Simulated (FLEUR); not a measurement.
# Cu/1 ML Fe on Cu(001), 2 substrate layers: which magnetic order is lowest, part 3 of 3

Wanted: the moments of Cu/1 ML Fe on Cu(001), 2 substrate layers and the energy of each order that was tried.

FLEUR MaX-R8.1; PBEsol; all-electron FLAPW film, Dirac cores, scalar-relativistic bands.

So far, largest spin moment in the muffin-tin sphere (μB): step 2 (run 1 (ferro +)) 2.62; step 3 (start 2: antiferro q=(1/2,1/2,0) +-) 2.39; step 4 (start 3: antiferro q=(0,1/2,0) +-) 2.50.

### Step 5. Order 4, typed as no spin polarisation

Without spin polarisation no moment can form, so the difference from the other runs is what forming moments gains.

The k list default-1 (kpts.xml, not shown) is a Γ-centred 10×10×1 mesh.

inp.xml

```
<?xml version="1.0" encoding="UTF-8" standalone="no"?>
<fleurInput fleurInputVersion="0.39">
   <comment>
      FeCu3
   </comment>
   <calculationSetup>
      <cutoffs Kmax="3.6" Gmax="10.8" GmaxXC="10.8" numbands="0"/>
      <scfLoop itmax="120" minDistance="0.00002" maxIterBroyd="15" imix="Anderson" alpha="0.03" precondParam="0.0" spinf="2.0" sdNocoIR="T"/>
      <coreElectrons ctail="T" frcor="F" kcrel="0" coretail_lmax="0"/>
      <xcFunctional name="PBEs" relativisticCorrections="F"/>
      <magnetism jspins="1"/>
      <soc l_soc="F" theta="0.0" phi="0.0" spav="F"/>
      <expertModes spex="0" secvar="F"/>
      <geometryOptimization l_f="F" forcealpha="1.0" forcemix="BFGS" epsdisp="0.00001" epsforce="0.00001"/>
      <ldaU l_linMix="F" mixParam="0.05" spinf="1.0"/>
   </calculationSetup>
   <cell>
      <bzIntegration valenceElectrons="49.0" mode="hist" fermiSmearingEnergy="0.00183747">
         <kPointListSelection listName="default-1"/>
         <xi:include xmlns:xi="http://www.w3.org/2001/XInclude" href="kpts.xml"> </xi:include>
      </bzIntegration>
      <xi:include xmlns:xi="http://www.w3.org/2001/XInclude" href="sym.xml"> </xi:include>
      <filmLattice scale="1.0" dVac="15.51" dTilda="18.01">
         <bravaisMatrixFilm>
            <row-1>    4.8305009121673983     0.0000000000000000</row-1>
            <row-2>    0.0000000000000000     4.8305009121673983</row-2>
         </bravaisMatrixFilm>
         <vacuumEnergyParameters vacuum="1" spinUp="-.25" spinDown="-.25"/>
         <vacuumEnergyParameters vacuum="2" spinUp="-.25" spinDown="-.25"/>
      </filmLattice>
   </cell>
   <atomSpecies>
      <species name="Copper (Cu)" element="Cu" atomicNumber="29">
         <mtSphere radius="2.28" gridPoints="753" logIncrement="0.016"/>
         <atomicCutoffs lmax="8" lnonsphr="6"/>
         <electronConfig flipSpins="F">
            <coreConfig>(1s1/2) (2s1/2) (2p1/2) (2p3/2) (3s1/2) (3p1/2) (3p3/2)</coreConfig>
            <valenceConfig>(4s1/2) (3d3/2) (3d5/2)</valenceConfig>
            <stateOccupation state="(4s1/2)" spinUp="0.500000" spinDown="0.500000"/>
         </electronConfig>
         <energyParameters s="4" p="4" d="3" f="4"/>
      </species>
      <species name="Iron (Fe)" element="Fe" atomicNumber="26">
         <mtSphere radius="2.28" gridPoints="753" logIncrement="0.016"/>
         <atomicCutoffs lmax="8" lnonsphr="6"/>
         <electronConfig flipSpins="F">
            <coreConfig>(1s1/2) (2s1/2) (2p1/2) (2p3/2)</coreConfig>
            <valenceConfig>(3s1/2) (3p1/2) (3p3/2) (4s1/2) (3d3/2) (3d5/2)</valenceConfig>
            <stateOccupation state="(3d3/2)" spinUp="1.200000" spinDown="1.200000"/>
            <stateOccupation state="(3d5/2)" spinUp="1.800000" spinDown="1.800000"/>
         </electronConfig>
         <energyParameters s="4" p="4" d="3" f="4"/>
         <lo type="SCLO" l="0" n="3" eDeriv="0"/>
         <lo type="SCLO" l="1" n="3" eDeriv="0"/>
      </species>
   </atomSpecies>
   <atomGroups>
      <atomGroup species="Copper (Cu)">
         <filmPos label="                   1">.0000000000 .0000000000 -5.0750017578</filmPos>
         <force calculate="T" relaxXYZ="TTT"/>
      </atomGroup>
      <atomGroup species="Copper (Cu)">
         <filmPos label="                   2">1.000/2.000 1.000/2.000 -1.6593196287</filmPos>
         <force calculate="T" relaxXYZ="TTT"/>
      </atomGroup>
      <atomGroup species="Iron (Fe)">
         <filmPos label="                   3">.0000000000 .0000000000 1.7078227615</filmPos>
         <force calculate="T" relaxXYZ="TTT"/>
      </atomGroup>
      <atomGroup species="Copper (Cu)">
         <filmPos label="                   4">1.000/2.000 1.000/2.000 5.0750017578</filmPos>
         <force calculate="T" relaxXYZ="TTT"/>
      </atomGroup>
   </atomGroups>
   <output dos="F" band="F" slice="F">
      <bandDOS minEnergy="-.5*Htr" maxEnergy="0.5*Htr" sigma="0.015" storeEVData="T"/>
      <plotting iplot="0" polar="F">
         <plot TwoD="T" vec1="  1.0  0.0  0.0" vec2="  0.0  1.0  0.0" vec3="  0.0  0.0  1.0" zero="  0.0  0.0 -0.5" file="plot"/>
      </plotting>
      <moessbauerParams electricFieldGradient="F" isomerShift="F" coreHyperfine="F" valenceHyperfine="F"/>
   </output>
</fleurInput>
```

crystal.txt

```
FeCu3
&input film=T cartesian=F /
2.55619100000  0.00000000000  0.00000000000
0.00000000000  2.55619100000  0.00000000000
0.00000000000  0.00000000000  1.00000000000
1.8897261246
1.0 1.0 1.0

4
29 0.00000000000  0.00000000000  -5.07500175775
29 0.50000000000  0.50000000000  -1.65931962865
26 0.00000000000  0.00000000000  1.70782276148
29 0.50000000000  0.50000000000  5.07500175775

&kpt div1=10 div2=10 div3=1 gamma=T /
```

Launch:

```bash
> OMP_NUM_THREADS=1 inpgen -f crystal.txt > inpgen.log  # inp.xml is then edited as shown
> OMP_NUM_THREADS=1 mpirun -n 4 fleur_MPI > fleur.log
```

The log of the run:

```text
[banner, memory and clock lines left out]
Welcome to FLEUR        (www.flapw.de)
      MaX-Release 8.1          (www.max-centre.eu)

 ========== k-point set info ==========
 Selected k-point list: default-1
 k-point list type: mesh
 0 x 0 x 0
 Number of k points: 24

 [... set-up left out ...]
 Iteration:     1   Distance:      97.49549456 me/bohr^3
 Iteration:     2   Distance:     125.91093058 me/bohr^3
 Iteration:     3   Distance:      35.09175460 me/bohr^3
 Iteration:     4   Distance:      23.84913406 me/bohr^3
 Iteration:     5   Distance:      13.66419804 me/bohr^3
[...]
<FermiEnergy value="-0.1723184370" units="Htr"/>
         [... left out ...]
         <totalEnergy value="    -6232.6419062491" units="Htr">
            <sumOfEigenvalues value="    -3624.5114549314">
               <coreElectrons value="-3594.2042333829"/>
               <valenceElectrons value="-30.3072215485"/>
            </sumOfEigenvalues>
         [... left out ...]
            <freeEnergy value="-6232.6437558418"/>
            <extrapolationTo0K value="-6232.6428310455"/>
         </totalEnergy>
         <densityConvergence units="me/bohr^3">
            <chargeDensity spin="1" distance="0.0000171660"/>
         </densityConvergence>
      </iteration>
```

The job ended after 44 s (4 MPI ranks of Arm Neoverse V1, shared host; peak memory 0.27 GiB).

This step gave:

```
free energy                                                       : -169598.8766 eV
program's band gap on this mesh (in a metal only a level spacing) : 0.03996 eV
final state                                                       : non-magnetic (no spin polarisation)
```

It lies 638 meV a seeded atom over the first start.

### Step 6. A faulty input

An input with a fault is tried, to see how the program answers.

inp.xml

```
<?xml version="1.0" encoding="UTF-8" standalone="no"?>
<fleurInput fleurInputVersion="0.39">
   <comment>
      FeCu3
   </comment>
   <calculationSetup>
      <cutoffs Kmax="3.6" Gmax="10.8" GmaxXC="10.8" numbands="0"/>
      <scfLoop itmax="100" minDistance="0.00002" maxIterBroyd="15" imix="Anderson" alpha="0.03" precondParam="0.0" spinf="2.0" sdNocoIR="T"/>
      <coreElectrons ctail="T" frcor="F" kcrel="0" coretail_lmax="0"/>
      <xcFunctional name="PBEs" relativisticCorrections="F"/>
      <magnetism jspins="2"/>
      <soc l_soc="F" theta="0.0" phi="0.0" spav="F"/>
      <expertModes spex="0" secvar="F"/>
      <geometryOptimization l_f="F" forcealpha="1.0" forcemix="BFGS" epsdisp="0.00001" epsforce="0.00001"/>
      <ldaU l_linMix="F" mixParam="0.05" spinf="1.0"/>
   </calculationSetup>
   <cell>
      <bzIntegration valenceElectrons="49.0" mode="hist" fermiSmearingEnergy="0.07349864">
         <kPointListSelection listName="default-1"/>
         <xi:include xmlns:xi="http://www.w3.org/2001/XInclude" href="kpts.xml"> </xi:include>
      </bzIntegration>
      <xi:include xmlns:xi="http://www.w3.org/2001/XInclude" href="sym.xml"> </xi:include>
      <filmLattice scale="1.0" dVac="15.51" dTilda="18.01">
         <bravaisMatrixFilm>
            <row-1>    4.8305009121673983     0.0000000000000000</row-1>
            <row-2>    0.0000000000000000     4.8305009121673983</row-2>
         </bravaisMatrixFilm>
         <vacuumEnergyParameters vacuum="1" spinUp="-.25" spinDown="-.25"/>
         <vacuumEnergyParameters vacuum="2" spinUp="-.25" spinDown="-.25"/>
      </filmLattice>
   </cell>
   <atomSpecies>
      <species name="Copper (Cu)" element="Cu" atomicNumber="29">
         <mtSphere radius="2.28" gridPoints="753" logIncrement="0.016"/>
         <atomicCutoffs lmax="8" lnonsphr="6"/>
         <electronConfig flipSpins="F">
            <coreConfig>(1s1/2) (2s1/2) (2p1/2) (2p3/2) (3s1/2) (3p1/2) (3p3/2)</coreConfig>
            <valenceConfig>(4s1/2) (3d3/2) (3d5/2)</valenceConfig>
            <stateOccupation state="(4s1/2)" spinUp="0.500000" spinDown="0.500000"/>
         </electronConfig>
         <energyParameters s="4" p="4" d="3" f="4"/>
      </species>
      <species name="Iron (Fe) 2.801" element="Fe" atomicNumber="26">
         <mtSphere radius="2.28" gridPoints="753" logIncrement="0.016"/>
         <atomicCutoffs lmax="8" lnonsphr="6"/>
         <electronConfig flipSpins="F">
            <coreConfig>(1s1/2) (2s1/2) (2p1/2) (2p3/2)</coreConfig>
            <valenceConfig>(3s1/2) (3p1/2) (3p3/2) (4s1/2) (3d3/2) (3d5/2)</valenceConfig>
            <stateOccupation state="(3d3/2)" spinUp="1.4005" spinDown="0.9995"/>
            <stateOccupation state="(3d5/2)" spinUp="3.0" spinDown="0.6"/>
         </electronConfig>
         <energyParameters s="4" p="4" d="3" f="4"/>
         <lo type="SCLO" l="0" n="3" eDeriv="0"/>
         <lo type="SCLO" l="1" n="3" eDeriv="0"/>
      </species>
   </atomSpecies>
   <atomGroups>
      <atomGroup species="Copper (Cu)">
         <filmPos label="                   1">.0000000000 .0000000000 -5.0750017578</filmPos>
         <force calculate="T" relaxXYZ="TTT"/>
      </atomGroup>
      <atomGroup species="Copper (Cu)">
         <filmPos label="                   2">1.000/2.000 1.000/2.000 -1.6593196287</filmPos>
         <force calculate="T" relaxXYZ="TTT"/>
      </atomGroup>
      <atomGroup species="Iron (Fe) 2.801">
         <filmPos label="                   3">.0000000000 .0000000000 1.7078227615</filmPos>
         <force calculate="T" relaxXYZ="TTT"/>
      </atomGroup>
      <atomGroup species="Copper (Cu)">
         <filmPos label="                   4">1.000/2.000 1.000/2.000 5.0750017578</filmPos>
         <force calculate="T" relaxXYZ="TTT"/>
      </atomGroup>
   </atomGroups>
   <output dos="F" band="F" slice="F">
      <bandDOS minEnergy="-.5*Htr" maxEnergy="0.5*Htr" sigma="0.015" storeEVData="T"/>
      <plotting iplot="0" polar="F">
         <plot TwoD="T" vec1="  1.0  0.0  0.0" vec2="  0.0  1.0  0.0" vec3="  0.0  0.0  1.0" zero="  0.0  0.0 -0.5" file="plot"/>
      </plotting>
      <moessbauerParams electricFieldGradient="F" isomerShift="F" coreHyperfine="F" valenceHyperfine="F"/>
   </output>
</fleurInput>
```

crystal.txt

```
FeCu3
&input film=T cartesian=F /
2.55619100000  0.00000000000  0.00000000000
0.00000000000  2.55619100000  0.00000000000
0.00000000000  0.00000000000  1.00000000000
1.8897261246
1.0 1.0 1.0

4
29 0.00000000000  0.00000000000  -5.07500175775
29 0.50000000000  0.50000000000  -1.65931962865
26 0.00000000000  0.00000000000  1.70782276148 : 2.801
29 0.50000000000  0.50000000000  5.07500175775

&kpt div1=10 div2=10 div3=1 gamma=T /
```

The log of the run:

```text
[banner, memory and clock lines left out]
Welcome to FLEUR        (www.flapw.de)
      MaX-Release 8.1          (www.max-centre.eu)

 ========== k-point set info ==========
 Selected k-point list: default-1
 k-point list type: mesh
 0 x 0 x 0
 Number of k points: 24

 [... set-up left out ...]
 Iteration:     1   Distance:      93.24364581 me/bohr^3
 Iteration:     2   Distance:      66.49890662 me/bohr^3
 Iteration:     3   Distance:      56.05860094 me/bohr^3
 Iteration:     4   Distance:      26.72530267 me/bohr^3
 Iteration:     5   Distance:      23.08705545 me/bohr^3
 Iteration:     6   Distance:      23.03916750 me/bohr^3
 Iteration:     7   Distance:      24.21116960 me/bohr^3
 Iteration:     8   Distance:      27.94666609 me/bohr^3
 Iteration:     9   Distance:      19.74745707 me/bohr^3
 Iteration:    10   Distance:      16.38596297 me/bohr^3
[... 25 iterations left out ...]
 Iteration:    36   Distance:       0.00882907 me/bohr^3
 Iteration:    37   Distance:       0.00341655 me/bohr^3
 Iteration:    38   Distance:       0.00065820 me/bohr^3
 Iteration:    39   Distance:       0.00027054 me/bohr^3
 Iteration:    40   Distance:       0.00034728 me/bohr^3
 Iteration:    41   Distance:       0.00013716 me/bohr^3
 Iteration:    42   Distance:       0.00004525 me/bohr^3
 Iteration:    43   Distance:       0.00005349 me/bohr^3
 Iteration:    44   Distance:       0.00003359 me/bohr^3
 Iteration:    45   Distance:       0.00001778 me/bohr^3

 ********************************************************************
 Run finished successfully
 Stop message:
   all done
 ********************************************************************

--- out.xml (last complete iteration) ---
<iteration numberForCurrentRun="   45" overallNumber="   45">
         [... left out ...]
         <bandgap value="0.0132143038" units="eV"/>
         <sumValenceSingleParticleEnergies value="-35.6274194172" units="Htr"/>
         <FermiEnergy value="-0.2175933450" units="Htr"/>
         [... left out ...]
         <magneticMomentsInMTSpheres units="muBohr">
            <globalMagMoment atomType="1" vec="0.00000   0.00000   0.00000"/>
            <globalMagMoment atomType="2" vec="0.00000   0.00000   0.00000"/>
            <globalMagMoment atomType="3" vec="0.00000   0.00000   0.00000"/>
            <globalMagMoment atomType="4" vec="0.00000   0.00000   0.00000"/>
         </magneticMomentsInMTSpheres>
         [... left out ...]
         <totalEnergy value="    -6232.0580492571" units="Htr">
            <sumOfEigenvalues value="    -3639.0897089713">
               <coreElectrons value="-3603.4622895541"/>
               <valenceElectrons value="-35.6274194172"/>
            </sumOfEigenvalues>
         [... left out ...]
            <freeEnergy value="-6233.4492830974"/>
            <extrapolationTo0K value="-6232.7536661773"/>
         </totalEnergy>
         <densityConvergence units="me/bohr^3">
            <chargeDensity spin="1" distance="0.0000099998"/>
            <chargeDensity spin="2" distance="0.0000137064"/>
            <overallChargeDensity distance="0.0000177761"/>
            <spinDensity distance="0.0000161163"/>
         </densityConvergence>
      </iteration>
```

The job ended after 93 s (4 MPI ranks; peak memory 0.33 GiB; 6.2 min of CPU time).

The run converged, but its input is faulty, so its numbers are not to be trusted.

The fault in the input: a smearing of electronvolts.

Side by side:

```
           quantity    this run   first run  difference
largest moment (μB)           0      2.6235       -2.62
 magnetization (μB)           0      2.7198       -2.72
   free energy (eV)  -169620.80  -169599.51       -21.3
```

The two runs differ clearly in the largest moment: 0 μB against 2.62 μB.

So wide a smearing fills both spins alike and melts the moments; a tenth of an eV or less is usual.

### Step 7. The states side by side

Free energies are divided by the number of seeded atoms, so that cells of unlike size compare. Wavevectors q in the names are fractions of the primitive cell's reciprocal vectors.

Orders:

```
                     start        final state  typed order kept  energy over the lowest (meV a seeded atom)  largest sphere moment (μB)  net moment (μB a primitive cell)  mesh matched  CPU time (s)
                   ferro +      ferromagnetic               yes                                           0                       2.624                              2.72           yes         361.3
antiferro q=(1/2,1/2,0) +-  antiferromagnetic               yes                                       367.2                       2.392                                 0           yes          1643
  antiferro q=(0,1/2,0) +-  antiferromagnetic               yes                                       222.9                       2.497                                 0           yes          1594
      no spin polarisation       non-magnetic                 -                                       638.4                           0                                 0           yes         176.5
```

### Step 8. Summary of results

```
lowest state found                 : ferromagnetic (typed ferro +)
largest site spin moment           : 2.62 μB
next finished state                : antiferromagnetic, 223 meV a seeded atom higher
energy gained by spin polarisation : 638 meV a seeded atom
```

In words: The lowest state found is ferromagnetic, reached from the start ferro +, with moments up to 2.62 μB. The next finished state costs 223 meV a seeded atom. This is the lowest of 4 finished starts, no proof of the ground state. A substrate of 2 unrelaxed layers is a model; thickness and relaxation can move these numbers.

[Logs and program files are shortened in this print: banners, set-up blocks, solver, clock and traceback lines can be left out without a mark of their own.]

[Logs are printed without paths, hosts, clocks, repeated set-up lines and the standing remarks that a program may print on its own settings, such as how far it seeks lower states.]

[Hosts, paths, dates, database ids (printed as entryN), source tags and the programs' standing remarks are cut or masked in the printed files.]

[Where a cell is said to come from a database of computed structures, the database is the Materials Project.]
